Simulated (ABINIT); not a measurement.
**Worked example: self-consistent single point of Be5Pt (P1, 6 atoms in the cell) in ABINIT**

Method of the run: PBEsol, norm-conserving pseudopotentials (PseudoDojo nc-sr-04 PBEsol standard) (plane waves; ABINIT 10.0.3).

The input file:

```
# Be5Pt, PseudoDojo nc-sr-04 PBEsol standard
pp_dirpath "./"
pseudos "Be.upf, Pt.upf"
acell 7.9674536368 7.9674536368 7.9674536368
rprim
         0.0000000000    0.7071067812    0.7071067812
         0.7071067812    0.0000000000    0.7071067812
         0.7071067812    0.7071067812    0.0000000000
natom 6
ntypat 2
znucl 4 78
typat 1 1 1 1 1 2
xcart
         2.8868474759    2.8348189589    2.9470112586
         4.1261628065    4.2717975834    7.0307850492
         4.2564115650    6.9505366252    4.1104612931
         7.1324702363    7.0688191064    6.9643057314
         7.0220244272    4.1797800665    4.3067048591
        11.1960579765    5.6803760178    5.6268601670
ecut 44
ixc -116133
occopt 3
tsmear 0.00499791
nband 25
kptopt 1
ngkpt 5 5 5
nshiftk 1
shiftk 0 0 0
nstep 100
tolvrs 1.0e-11
prtwf 0
prtden 0
enunit 1
```

Output, abridged:

```
 Symmetries : space group P1 (#  1); Bravais aP (primitive triclinic)

 -outvars: echo values of preprocessed input variables --------
            acell      7.9674536368E+00  7.9674536368E+00  7.9674536368E+00 Bohr
             ecut      4.40000000E+01 Hartree
           enunit           1
              ixc     -116133
         kptrlatt        5    0    0      0    5    0      0    0    5
          kptrlen      3.98372682E+01
            natom           6
            nband          25
            ngfft          48      48      48
             nkpt          63
            nstep         100
             nsym           1
           ntypat           2
           occopt           3
            rprim      0.0000000000E+00  7.0710678120E-01  7.0710678120E-01
                       7.0710678120E-01  0.0000000000E+00  7.0710678120E-01
                       7.0710678120E-01  7.0710678120E-01  0.0000000000E+00
          spgroup           1
           tolvrs      1.00000000E-11
           tsmear      4.99791000E-03 Hartree
            typat      1  1  1  1  1  2
             xred      2.5692800000E-01  2.6616300000E-01  2.4624899999E-01
                       6.3690299999E-01  6.1105299998E-01  1.2133600000E-01
                       6.0390299998E-01  1.2569900000E-01  6.2980899999E-01
                       6.1242899999E-01  6.2372699999E-01  6.4227799998E-01
                       1.2997000000E-01  6.3446499999E-01  6.1193599998E-01
                       9.8669999966E-03  9.8889399998E-01  9.9839299997E-01
            znucl        4.00000   78.00000

== DATASET  1 ==================================================================

 Real(R)+Recip(G) space primitive vectors, cartesian coordinates (Bohr,Bohr^-1):
 R(1)=  0.0000000  5.6338405  5.6338405  G(1)= -0.0887494  0.0887494  0.0887494
 R(2)=  5.6338405  0.0000000  5.6338405  G(2)=  0.0887494 -0.0887494  0.0887494
 R(3)=  5.6338405  5.6338405  0.0000000  G(3)=  0.0887494  0.0887494 -0.0887494
 Unit cell volume ucvol=  3.5763798E+02 bohr^3
 Angles (23,13,12)=  6.00000000E+01  6.00000000E+01  6.00000000E+01 degrees

 getcut: wavevector=  0.0000  0.0000  0.0000  ngfft=  48  48  48
         ecut(hartree)=     44.000   => boxcut(ratio)=   2.01758

12 -116133 1 -1 1358                          pspcod,pspxc,lmax,lloc,mmax
     nproj     2     2     0     0

12 -116133 3 -1 1358                          pspcod,pspxc,lmax,lloc,mmax
     nproj     2     2     2     2

   1.74248462E+03                                ecore*ucvol(ha*bohr**3)

_setup2: Arith. and geom. avg. npw (full set) are    4983.752    4983.725

--- !BeginCycle
solver: {iscf: 7, nstep: 100, nline: 4, wfoptalg: 0, }
tolerances: {tolvrs: 1.00E-11, }
...

     iter   Etot(hartree)      deltaE(h)  residm     vres2
 ETOT  1  -199.19056430847    -1.992E+02 1.659E-01 5.886E+03
 ETOT  2  -198.89567282246     2.949E-01 4.542E-02 9.899E+03
 ETOT  3  -200.04473292686    -1.149E+00 2.064E-02 2.382E+02
 ETOT  4  -200.07195386984    -2.722E-02 1.454E-02 9.168E+00
 ETOT  5  -200.07291989808    -9.660E-04 1.535E-03 1.949E-01
 ETOT  6  -200.07294389432    -2.400E-05 4.652E-03 1.338E-03
 ETOT  7  -200.07294404677    -1.525E-07 8.330E-04 5.623E-05
 ETOT  8  -200.07294405411    -7.331E-09 8.660E-04 2.413E-06
 ETOT  9  -200.07294405435    -2.435E-10 3.016E-04 3.656E-08
 ETOT 10  -200.07294405435    -4.661E-12 2.777E-04 9.647E-10
 ETOT 11  -200.07294405436    -1.080E-12 8.512E-05 5.865E-13

 At SCF step   11       vres2   =  5.87E-13 < tolvrs=  1.00E-11 =>converged.

 Cartesian components of stress tensor (hartree/bohr^3)
  sigma(1 1)=  1.80544603E-05  sigma(3 2)= -1.49729986E-05
  sigma(2 2)=  2.82473095E-05  sigma(3 1)=  9.48821174E-06
  sigma(3 3)=  2.10232059E-05  sigma(2 1)=  7.83091438E-06

 ----iterations are completed or convergence reached----

 reduced coordinates (array xred) for    6 atoms
       0.256927999996      0.266163000000      0.246248999987
       0.636902999993      0.611052999976      0.121335999998
       0.603902999984      0.125699000002      0.629808999988
       0.612428999990      0.623726999987      0.642277999981
       0.129970000000      0.634464999989      0.611935999975
       0.009866999997      0.988893999985      0.998392999973
 cartesian forces (eV/Angstrom) at end:
    1     -0.18314220202768    -0.00048375360984    -0.31052269704388
    2      0.46015726170566     0.26543331800590     0.08846464834462
    3     -0.08779645741535     0.44865433559362     0.46346370448467
    4     -0.84555804970882    -0.17078775244555     0.15881970932917
    5      0.15351611068011    -0.12828875443802    -0.28028267262221
    6      0.50282333676607    -0.41452739310610    -0.11994269249237
 frms,max,avg= 3.4727378E-01 8.4555805E-01   2.639E-05  2.035E-06  3.710E-05 e/A
 length scales=  7.967453636800  7.967453636800  7.967453636800 bohr
              =  4.216194875092  4.216194875092  4.216194875092 angstroms
 Fermi (or HOMO) energy (eV) =   9.88780   Average Vxc (eV)= -12.26558
 Eigenvalues (   eV  ) for nkpt=  63  k points:
 kpt#   1, nband= 25, wtk=  0.00800, kpt=  0.0000  0.0000  0.0000 (reduced coord)
 -90.18591  -89.98613  -88.84137  -88.81049  -88.80662  -88.80448  -44.09870  -44.06404
 -44.04641   -1.46657    3.74224    3.78750    3.86782    4.57453    4.63348    5.93352
   9.49189    9.52387    9.77883   12.40312   12.99981   13.13386   13.26427   15.17322
  15.27911
 prteigrs : prtvol=0 or 1, do not print more k-points.

--- !EnergyTerms
comment             : Components of total free energy in Hartree
kinetic             :  8.05954335076543E+01
hartree             :  3.82053150561830E+01
xc                  : -3.56569157419993E+01
Ewald energy        : -1.18227139805376E+02
psp_core            :  4.87220235083302E+00
local_psp           : -1.26947132581261E+02
non_local_psp       : -4.29140494295703E+01
internal            : -2.00072286643536E+02
'-kT*entropy'       : -6.57410819377127E-04
total_energy        : -2.00072944054355E+02
total_energy_eV     : -5.44426168066336E+03
band_energy         : -4.54949613617107E+01
...

-Cartesian components of stress tensor (GPa)         [Pressure= -6.6026E-01 GPa]
- sigma(1 1)=  5.31180472E-01  sigma(3 2)= -4.40520754E-01
- sigma(2 2)=  8.31064397E-01  sigma(3 1)=  2.79152780E-01
- sigma(3 3)=  6.18523968E-01  sigma(2 1)=  2.30393417E-01

 Calculation completed.
```

The run converged in 11 iterations.

The starting cell comes from a database of computed structures (which also holds hypothetical and non-ambient phases and stackings), without a prior relaxation at this level. Its atoms were displaced at random from the sites of space group no. 216. Spin polarisation is off.

Cost on one core of a shared machine: roughly 3 min.
